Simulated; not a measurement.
# 2H-VOS monolayer in a perpendicular field, part 2 of 2

What dipole does a perpendicular field induce in the 2H-VOS monolayer? A positive field points along +c.

Plane-wave DFT, PBE-D3(BJ), built-in PAW.

So far. Step 2 (Relaxation): The lattice constant a goes from 2.993 to 2.931 Å.

## (3) Atoms held, field 0

A sawtooth potential applies the field, turning back in the middle of the vacuum. With the dipole correction the typed value is the field outside the slab. The induced dipole is small, so the SCF threshold is tight.

The cell differs from the one that the last finished run ended in (c 36.649 → 20.602 Å).

input.yaml reads:

```yaml
crystal:
  lattice:
    - [2.9305723009, 0.0, 0.0]
    - [-1.4652861504, 2.5379500602, 0.0]
    - [0.0, 0.0, 20.6020155733]
  atoms:
    - { symbol: S, position: [0.3333333333, 0.6666666667, 0.436850461], spin: -0.03 }
    - { symbol: V, position: [0.0, 0.0, 0.5157229517], spin: 0.46 }
    - { symbol: O, position: [0.3333333333, 0.6666666667, 0.563149539], spin: 0.06 }
magnetization:
  spin_polarized: true
kpoints:
  mp_grid: { grid: [18, 18, 1] }
  band_path:
    path: [[0, 0, 0], [0.5, 0, 0], [0.33333333, 0.33333333, 0], [0, 0, 0]]
    npoints: 16
hamiltonian:
  xc: pbe
  dispersion: d3bj
scf:
  occupations: { method: fermi_dirac, width: 0.02585 }
  convergence: { dr2_threshold: 1.0e-10 }
efield:
  axis: 3
  dipole_correction: true
  ramp_position: 0.97
  ramp_width: 0.06
  amplitude: 0
output:
  dos: { projected: true, e_range: [-6, 5] }
  write_potential: true
  write_density: true
  volumetric_format: npy
  elf: true
```

The run is started by

```console
$ dft run input.yaml --threads 2 --pin off --max-ram 3072MiB --backend cpu --events-out ev --progress --plain --runs-dir out
```

Numbers of over 12 decimals in the logs are rounded to 6 here.

What it wrote:

```text
[...]
Crystal: 3 atoms, lattice volume = 153.231 Å³
Basis set: ecut = 420 eV, 2961 PW (Γ)
Bands: 17, of which v1, the nominal top of the filled ones, is band 13 counted from 1 (12 counted from 0)
Symmetry: 6 space group operations
k-points: 37 of 324 (time reversal used)
[...]
Starting moments: Σ|m| = 0.55 μB on 3 of 3 sites
[...]
SCF iter   1: F=—  HF=-4381.553983 eV  |F-HF|=—  |Δ(HF+E_count)|=         —  Δρ=2.41e-2 (↑2.41e-2 ↓2.27e-2)  dr2=3.80e0  dr2_m=9.64e-3  M=0.476 μB ∫|m|=0.483 μB  β_m=1.00  ethr=3.10e-3  p=0.000 e·Å  D=1.24e-7 V/Å  ΔV_dip=-0.00 eV  dr2_dipole=2.78e-2  V_vac-E_F(+/−)=6.29/6.29 eV  ⟨swp⟩=10.7  Hψ=9125  notcnv=0
[...]
efield: sawtooth ramp at fractional position 0.9700 (set: `efield.ramp_position`, or a place that a band, a saddle search or an elastic batch's reference lends), width 0.0600; the density the first Hamiltonian is built on has a dipole p = 0.000 e·Å; the dipole correction subtracts the counter field D = 1.24e-7 V/Å, which shifts the + side's vacuum level by -0.00 eV against the − side's; the planar-averaged density in the ramp window peaks in size at 2.4e-6 e/Å³
[...]
SCF iter   2: F=—  HF=-4382.918204 eV  |F-HF|=—  |Δ(HF+E_count)|=    1.36e0  Δρ=1.34e-2 (↑1.18e-2 ↓1.34e-2)  dr2=1.03e0  dr2_m=3.54e-3  M=0.552 μB ∫|m|=0.563 μB  β_m=0.42  ethr=3.10e-3  p=-0.016 e·Å  D=-1.94e-2 V/Å  ΔV_dip=0.40 eV  dr2_dipole=3.45e-3  V_vac-E_F(+/−)=5.75/5.35 eV  ⟨swp⟩=2.7  Hψ=2844  notcnv=0  defer=12
density mixer auto → msr1: a metal under ldos (density of states about μ 1.06 of a free-electron gas's, 12 screened modes)
SCF iter   3: F=—  HF=-4384.344513 eV  |F-HF|=—  |Δ(HF+E_count)|=    1.43e0  Δρ=6.73e-3 (↑4.82e-3 ↓6.73e-3)  dr2=1.04e-1  dr2_m=1.71e-2  M=0.647 μB ∫|m|=0.679 μB  β_m=0.60  ethr=3.10e-3  p=-0.011 e·Å  D=-1.31e-2 V/Å  ΔV_dip=0.27 eV  dr2_dipole=2.00e-3  V_vac-E_F(+/−)=5.49/5.22 eV  ⟨swp⟩=2.3  Hψ=2285  notcnv=0  defer=12
[...]
SCF iter  14: F=-4384.466500 eV  HF=-4384.466500 eV  |F-HF|=4.55e-11  |Δ(HF+E_count)|=  6.79e-10  Δρ=3.20e-8 (↑2.54e-8 ↓3.20e-8)  dr2=5.36e-12  dr2_m=7.31e-14  M=0.670 μB ∫|m|=0.757 μB  ethr=1.00e-12  p=-0.036 e·Å  D=-4.25e-2 V/Å  ΔV_dip=0.88 eV  dr2_dipole=5.14e-14  V_vac-E_F(+/−)=6.33/5.46 eV  ⟨swp⟩=2.6  Hψ=3871  notcnv=0
SCF 1 converged in 14 iterations: F = -4384.466500 eV  dr2 = 5.36e-12
[...]
NSCF: frozen V_eff on 49 k-points
efield: sawtooth ramp at fractional position 0.9700 (kept from the solve that this one continues, or follows in the run), width 0.0600; the density the first Hamiltonian is built on has a dipole p = -0.036 e·Å; the dipole correction subtracts the counter field D = -4.25e-2 V/Å, which shifts the + side's vacuum level by +0.88 eV against the − side's; the planar-averaged density in the ramp window peaks in size at 2.7e-6 e/Å³
SCF converged after 14 iterations
Magnetization: 0.6705 μB (12.8352 up, 12.1648 down)
Absolute magnetization: 0.7571 μB (∫|ρ↑−ρ↓|, with the PAW one-centre terms)
[...]
Per-site moments (μB) at R_I (Å): [(-0.031868, 0.967676), (0.442570, 0.805954), (0.053765, 0.805954)]
Free energy (F): -4384.466500 eV
[...]
Internal energy: -4384.458580 eV  (E = F + TS)
E sigma→0 (E₀):  -4384.462540 eV
Entropy (-TS):   -0.007921 eV (-2.640 meV/atom)
Fermi energy:    -1.742629 eV
Dipole field:    D = -0.042479 V/Å  (p = -0.035971 e·Å, saw-weighted, corrected)
Work function:   Φ+ = 6.3313 eV   Φ− = 5.4562 eV
Levels:          The Fermi level and band energies are counted from a zero that moves with the ramp; work functions are not
[...]
--- Band table (eV; the first three rows and the last of 74) ---
  k-point 0 ↑: bands = [... 9 lower, -4.6735, -2.8554, -2.8554, -0.9825, 0.5427, 0.5427, 1.1292, 1.1292]
  k-point 1 ↑: bands = [... 9 lower, -4.6336, -2.9552, -2.8978, -1.0338, 0.5024, 0.5639, 0.9657, 1.1003]
  k-point 2 ↑: bands = [... 9 lower, -4.5435, -3.2554, -3.0058, -1.2034, 0.3375, 0.5667, 0.7014, 1.0726]
  k-point 36 ↓: bands = [... 9 lower, -6.1445, -5.6633, -3.6865, -1.7085, -0.3471, 0.8156, 1.2454, 1.5848]
```

It took 15 s on 2 threads of Intel Xeon Platinum 8488C (Sapphire Rapids), shared host; peak memory 0.6 GiB; 29 s of CPU time.

In the SCF lines HF is the Harris–Foulkes energy and dr2 the Hartree energy of the density residual, in eV; the loop may stop once dr2 is under the threshold and the program's other checks hold. Hψ counts applications of the Hamiltonian.

Numbers from this step:

- energy at zero smearing: -4384.4625 eV
- total moment: 0.6705 μB
- site moments: -0.03187, 0.4426, 0.05376 μB
- work function, upper face: 6.331 eV
- work function, lower face: 5.456 eV
- dipole along the normal: -0.03597 e·Å
- step between the vacuum levels: 0.8751 eV

Running mean over a fixed 2.7 Å (it still follows the layers) of the planar mean; the ramp of the sawtooth is left out. Electron's electrostatic potential energy less the Fermi level against z:

```tsv
z (Å)	electron's electrostatic potential energy less the Fermi level (eV)
3.0	5.46
3.5	5.46
4.0	5.46
4.5	5.46
5.0	5.45
5.5	5.45
6.0	5.42
6.5	5.26
7.0	4.52
7.5	2.22
8.0	-0.607
8.5	-2.84
9.0	-5.41
9.5	-8.24
10.0	-9.81
10.5	-9.46
11.0	-7.76
11.5	-5.48
12.0	-2.25
12.5	1.11
13.0	4.17
13.5	5.92
14.0	6.27
14.5	6.32
15.0	6.33
15.5	6.33
16.0	6.33
16.5	6.33
17.0	6.33
17.5	6.33
```

The density of states has structure finer than the step of the table below, so its rows give means over 0.2 eV, whole bins alone (the curve runs from -6 to 1.99 eV). Peaks (eV: height): total -4.68: 6.39, -4.57: 8.67, -4.40: 6.98, -2.03: 8.94, -1.92: 7.22, 0.04: 9.23, 1.83: 7.92; up -4.70: 5.77, -4.57: 3.93, -2.14: 3.51, -2.03: 6.21, -0.54: 6.33, 1.36: 3.57, 1.53: 5.39; down -5.64: 3.58, -5.12: 3.46, -4.57: 4.74, -4.40: 5.41, -1.92: 6.37, 0.04: 8.98, 1.83: 6.77.

Table of density of states by energy, zero at the Fermi level; means over each step; values in states/eV a cell:

```tsv
energy (eV)	total	up	down
-5.8	3.58	1.71	1.88
-5.6	3.50	1.26	2.25
-5.4	1.89	1.13	0.755
-5.2	3.03	1.82	1.21
-5.0	1.65	0.262	1.39
-4.8	2.17	1.87	0.299
-4.6	5.92	3.08	2.84
-4.4	4.43	1.54	2.89
-4.2	2.82	1.17	1.65
-4.0	1.59	0.812	0.774
-3.8	0.975	0.451	0.524
-3.6	0.773	0.373	0.400
-3.4	0.669	0.339	0.330
-3.2	0.687	0.354	0.333
-3.0	0.792	0.439	0.353
-2.8	1.67	1.02	0.652
-2.6	1.11	0.331	0.780
-2.4	1.28	0.810	0.468
-2.2	3.81	2.12	1.69
-2.0	4.96	2.20	2.76
-1.8	1.80	0.864	0.932
-1.6	2.19	1.30	0.892
-1.4	1.54	0.591	0.946
-1.2	0.890	0.373	0.517
-1.0	0.398	0.00219	0.396
-0.8	0.139	0	0.139
-0.6	2.23	2.23	0
-0.4	1.27	1.27	0
-0.2	0.357	0.357	0
0.0	3.68	0.262	3.41
0.2	1.08	0.214	0.866
0.4	0.525	0.198	0.327
0.6	0.443	0.193	0.250
0.8	0.639	0.431	0.208
1.0	0.881	0.693	0.188
1.2	1.38	1.20	0.183
1.4	2.55	2.29	0.251
1.6	3.18	2.47	0.710
1.8	4.34	1.22	3.12
```

Projected DOS per atom over height of the atomic layer and energy from the Fermi level. Layers: S V O from below.

Ten even steps from '0' (0.01 states/eV) to '9' (2.79 states/eV), each cell a mean:
```
280
170
030
010
010
061
030
020
010
320
521
722
200
200
100
100
103
139
237
214
224
336
```
Columns: height of the atomic layer (Å) from 9 to 11.6 (not evenly spaced); rows upwards: energy from the Fermi level (eV) from -5.96 to 1.96.

Projected DOS per atom, spin up over height of the atomic layer and energy from the Fermi level. Layers: S V O from below.

Values in states/eV, 22 rows by 3 columns, each cell a mean:
```
0.29 0.78 0.10
0.47 1.75 0.13
0.09 0.78 0.04
0.02 0.28 0.04
0.01 0.13 0.06
0.01 0.18 0.07
0.09 0.99 0.26
0.06 0.61 0.12
0.05 0.11 0.01
0.36 0.44 0.03
0.63 0.40 0.14
1.20 0.48 0.43
0.29 0.12 0.10
0.39 0.15 0.14
0.21 0.08 0.06
0.23 0.06 0.09
0.26 0.07 0.32
0.20 0.28 1.05
0.40 0.63 1.51
0.23 0.24 0.47
0.35 0.27 0.49
0.46 0.54 0.94
```
Columns: height of the atomic layer (Å) from 9 to 11.6 (not evenly spaced); rows upwards: energy from the Fermi level (eV) from -5.96 to 1.96.

Projected DOS per atom, spin down over height of the atomic layer and energy from the Fermi level. Layers: S V O from below.

Ten even steps from '0' (0.00 states/eV) to '9' (1.74 states/eV), each cell a mean:
```
280
020
000
000
010
081
000
000
110
220
521
411
200
100
100
100
103
139
113
213
113
224
```
Columns: height of the atomic layer (Å) from 9 to 11.6 (not evenly spaced); rows upwards: energy from the Fermi level (eV) from -5.96 to 1.96.

Deep bands are left out, so band numbers here count from the lowest band kept and differ from the log's. Electronic bands along the path, in eV, zero at the Fermi level; # counts the bands kept:

```tsv
point	up #5	up #6	up #7	up #8	down #5	down #6	down #7	down #8
Γ	-1.11	-1.11	0.76	2.29	-0.80	-0.80	1.32	2.57
halfway	-2.28	-1.54	-0.26	1.49	-2.21	-1.31	0.29	1.86
M	-2.13	-1.49	-0.52	1.22	-2.03	-1.40	0.03	1.84
halfway	-3.00	-2.07	-0.46	0.95	-2.92	-1.96	0.12	1.60
K	-3.99	-2.05	-0.59	0.73	-3.92	-1.94	0.03	1.40
halfway	-2.47	-1.91	-0.36	1.37	-2.35	-1.76	0.19	1.77
Γ	-1.11	-1.11	0.76	2.29	-0.80	-0.80	1.32	2.57
```

Site moment by atom:

```tsv
atom	site moment (μB)
S1	-0.032
V2	0.443
O3	0.054
```

Spin density in the ca plane at fractional y = 0.667, with atoms of S and O within 0.2 Å of it.

Ten even steps from '0' (-1.11 × 1e-2 e/Å³) to '9' (8.82 × 1e-2 e/Å³), each cell a mean:
```
11111111111111110012684211111111111111111111
11111111111111110012694211111111111111111111
11111111111111000012452111111111111111111111
11111111111110000001221232111111111111111111
11111111111110000000113794111111111111111111
11111111111110000000014794111111111111111111
11111111111110000001111232111111111111111111
11111111111111000012442111111111111111111111
```
Columns run along c (16.0 Å, from fractional 0.15 to 0.93 of the cell), rows up along a (2.9 Å). Atoms in or near the plane, at fractional coordinates: S at (0.44, 0.33), O at (0.56, 0.33).

Electrostatic potential energy in the ca plane at fractional y = 0.667, with atoms of S and O within 0.2 Å of it. With pseudopotentials it is smooth inside the atoms' cores, unlike the true potential.

Ten even steps from '0' (-38 eV) to '9' (4 eV), each cell a mean:
```
99999999999999999998887644789999999999999999
99999999999999999998887644689999999999999999
99999999999999999986677766789999999999999999
99999999999999999851026777435999999999999999
99999999999999999720104786000799999999999999
99999999999999999720104786000699999999999999
99999999999999999841016787424899999999999999
99999999999999999986567766789999999999999999
```
Columns run along c (16.0 Å, from fractional 0.09 to 0.86 of the cell; values clipped at the 3rd and 97th percentile), rows up along a (2.9 Å). Atoms in or near the plane, at fractional coordinates: S at (0.44, 0.33), O at (0.56, 0.33).

ELF of down spins in the ca plane at fractional y = 0.667, with atoms of S and O within 0.2 Å of it. It is the smooth field of the valence electrons, not physical close to the nuclei.

Values, 5 rows by 16 columns, each cell a mean:
```
0.00 0.00 0.00 0.00 0.03 0.19 0.29 0.15 0.10 0.05 0.00 0.00 0.00 0.00 0.00 0.00
0.00 0.00 0.00 0.01 0.22 0.60 0.64 0.16 0.38 0.30 0.03 0.00 0.00 0.00 0.00 0.00
0.00 0.00 0.00 0.09 0.67 0.82 0.60 0.37 0.72 0.70 0.13 0.00 0.00 0.00 0.00 0.00
0.00 0.00 0.00 0.11 0.73 0.77 0.45 0.39 0.63 0.74 0.16 0.00 0.00 0.00 0.00 0.00
0.00 0.00 0.00 0.03 0.39 0.78 0.76 0.23 0.59 0.49 0.06 0.00 0.00 0.00 0.00 0.00
```
Columns run along c (16.0 Å, from fractional 0.15 to 0.93 of the cell), rows up along a (2.9 Å). Atoms in or near the plane, at fractional coordinates: S at (0.44, 0.33), O at (0.56, 0.33).

The work function of the upper face is 6.33 eV.

## (4) Atoms held, field 0.1 V/Å

Changes to input.yaml since step 3:

```diff
@@ -27,5 +27,4 @@
   ramp_width: 0.06
-  amplitude: 0
+  amplitude: 0.1
 output:
-  dos: { projected: true, e_range: [-6, 5] }
   write_potential: true
@@ -33,2 +32 @@
   volumetric_format: npy
-  elf: true
```

What it wrote:

```text
[...]
Crystal: 3 atoms, lattice volume = 153.231 Å³
Basis set: ecut = 420 eV, 2961 PW (Γ)
Bands: 17, of which v1, the nominal top of the filled ones, is band 13 counted from 1 (12 counted from 0)
Symmetry: 6 space group operations
k-points: 37 of 324 (time reversal used)
[...]
Starting moments: Σ|m| = 0.55 μB on 3 of 3 sites
[...]
k-point 0 ↑: bands = [... 9 lower, -4.7020, -2.8756, -2.8756, -0.9967, 0.5253, 0.5253, 1.1051, 1.1051]
  k-point 1 ↑: bands = [... 9 lower, -4.6619, -2.9757, -2.9181, -1.0483, 0.4849, 0.5465, 0.9421, 1.0763]
  k-point 2 ↑: bands = [... 9 lower, -4.5709, -3.2773, -3.0265, -1.2186, 0.3165, 0.5486, 0.6824, 1.0493]
  k-point 36 ↓: bands = [... 9 lower, -6.1602, -5.6789, -3.7083, -1.7295, -0.3672, 0.7917, 1.2254, 1.5613]
[key lines of the parts left out:]
SCF converged after 14 iterations
Magnetization: 0.6696 μB (12.8348 up, 12.1652 down)
Free energy (F): -4384.463767 eV
Fermi energy:    -1.760963 eV
Dipole field:    D = -0.022062 V/Å  (p = -0.018682 e·Å, saw-weighted, corrected)
```

It took 15 s on 2 threads; peak memory 0.59 GiB.

The dipole is -0.0187 e·Å, 0.0173 e·Å from its value without field.

## (5) Single point, field -0.1 V/Å

Changes to input.yaml since step 4:

```diff
@@ -27,3 +27,3 @@
   ramp_width: 0.06
-  amplitude: 0.1
+  amplitude: -0.1
 output:
```

What it wrote:

```text
[...]
Crystal: 3 atoms, lattice volume = 153.231 Å³
Basis set: ecut = 420 eV, 2961 PW (Γ)
Bands: 17, of which v1, the nominal top of the filled ones, is band 13 counted from 1 (12 counted from 0)
Symmetry: 6 space group operations
k-points: 37 of 324 (time reversal used)
[...]
Starting moments: Σ|m| = 0.55 μB on 3 of 3 sites
[...]
k-point 0 ↑: bands = [... 9 lower, -4.6457, -2.8358, -2.8358, -0.9690, 0.5596, 0.5596, 1.1527, 1.1527]
  k-point 1 ↑: bands = [... 9 lower, -4.6060, -2.9352, -2.8781, -1.0200, 0.5193, 0.5808, 0.9887, 1.1238]
  k-point 2 ↑: bands = [... 9 lower, -4.5167, -3.2341, -2.9858, -1.1889, 0.3578, 0.5841, 0.7198, 1.0953]
  k-point 36 ↓: bands = [... 9 lower, -6.1296, -5.6482, -3.6651, -1.6880, -0.3275, 0.8390, 1.2649, 1.6078]
[key lines of the parts left out:]
SCF converged after 14 iterations
Magnetization: 0.6715 μB (12.8357 up, 12.1643 down)
Free energy (F): -4384.470961 eV
Fermi energy:    -1.724850 eV
Dipole field:    D = -0.062874 V/Å  (p = -0.053242 e·Å, saw-weighted, corrected)
```

Run time: 15 s. Hardware: 2 threads; peak memory 0.56 GiB.

The dipole is -0.0532 e·Å, -0.0173 e·Å from its value without field.

## (6) Response, atoms held

This step: plane-wave DFT, PBE-D3(BJ), built-in PAW; response to a field along the normal, atoms held.

The dipoles give the slope, and the difference of two potentials shows where the field is screened.

This step gave:

* equivalent conductor thickness p/(ε₀AE): 4.204 Å
* distance between the outer atoms: 2.602 Å

Dipole of the cell against applied field:

```tsv
applied field (V/Å)	dipole of the cell (e·Å)
-0.1000	-0.0532
0.0000	-0.0360
0.1000	-0.0187
```

The total moment by applied field:

```tsv
applied field (V/Å)	total moment (μB)
-0.1000	0.671
0.0000	0.670
0.1000	0.670
```

Local field over the applied field, running mean. From the potentials at -0.1 and 0.1 V/Å; running mean over 2.5 Å. The local field over applied field by z:

z (Å), local field over applied field and a bar:
```
     4.01      1.000 ##############################
     4.29      1.000 ##############################
     4.72      0.999 ##############################
     5.01      0.997 ##############################
     5.44      0.992 ##############################
     5.72      0.985 ##############################
     6.01      0.971 #############################
     6.44      0.930 ############################
     6.72      0.881 ##########################
     7.01      0.811 ########################
     7.44      0.675 ####################
     7.73      0.576 #################
     8.15      0.418 ############
     8.44      0.312 ########
     8.73      0.219 #####
     9.16      0.122 ##
     9.44      0.083 #
     9.73      0.058 
    10.16      0.047 
    10.44      0.062 
    10.87      0.119 ##
    11.16      0.183 ####
    11.45      0.260 #######
    11.87      0.393 ###########
    12.16      0.496 ##############
    12.45      0.603 #################
    12.88      0.748 ######################
    13.16      0.832 #########################
    13.59      0.926 ############################
    13.88      0.961 #############################
    14.16      0.980 #############################
    14.59      0.993 ##############################
    14.88      0.997 ##############################
    15.17      0.999 ##############################
    15.59      1.000 ##############################
    15.88      1.000 ##############################
    16.31      1.000 ##############################
    16.60      1.000 ##############################
```

Electrons, planar mean, per unit field. Table of induced electron density by z:

```tsv
z (Å)	induced electron density (e/Å³ per V/Å)
4.01	8.5e-7
4.44	2.5e-6
4.86	7.8e-6
5.29	2.3e-5
5.72	6.5e-5
6.15	1.8e-4
6.58	4.5e-4
7.01	0.00108
7.44	0.00228
7.87	0.00363
8.30	0.00298
8.73	9.6e-4
9.16	0.00150
9.59	-1.1e-4
10.01	-0.00158
10.59	0.00143
11.02	-6.4e-4
11.45	-0.00203
11.87	-0.00258
12.30	-0.00391
12.73	-0.00220
13.16	-8.9e-4
13.59	-3.2e-4
14.02	-1.1e-4
14.45	-3.4e-5
14.88	-1.0e-5
15.31	-2.9e-6
15.74	-8.8e-7
16.17	-2.5e-7
16.60	-6.8e-8
```

By hand: between -0.1 and 0.1 V/Å the dipole changes by 0.03456 e·Å, a slope of 0.1728 e·Å²/V. A perfect conductor of thickness t has p = ε₀AEt, so t = 180.95 × 0.1728 / 7.438 = 4.20 Å (e/ε₀ = 180.95 V·Å, A in Å²).

The induced dipole is that of a conductor 4.20 Å thick.

## (7) Outcome

```json
{"gap without field": "none", "work function, upper face": "6.33 eV", "step between the vacuum levels": "0.875 eV", "equivalent conductor thickness, atoms held": "4.20 Å"}
```

In words: The induced dipole equals that of a perfect conductor 4.20 Å thick, while the outer atoms lie 2.60 Å apart. The two faces differ: the vacuum level above lies 0.88 eV higher than the one below. There is no gap over 0.03 eV, with or without the field. For an open d or f shell that can be the fault of a semilocal functional without a Hubbard term. The magnetic order is the one reached from the typed start; other orders were not compared.

[Logs are printed without paths, hosts, clocks, repeated set-up lines and the standing remarks that a program may print on its own settings, such as how far it seeks lower states.]

[Hosts, paths, dates, database ids (printed as entryN), source tags and the programs' standing remarks are cut or masked in the printed files.]

[Maps of the electrostatic potential energy from the program leave out the sawtooth potential of an applied field or a dipole correction, so their vacuum need not be flat; planar profiles and work functions include it.]

[The density of states shown here was stored with 400 of the rows of the run's finer table, so its peaks can read low, often by over a quarter, or be missed, and its means over a window can be off by a tenth or more.]
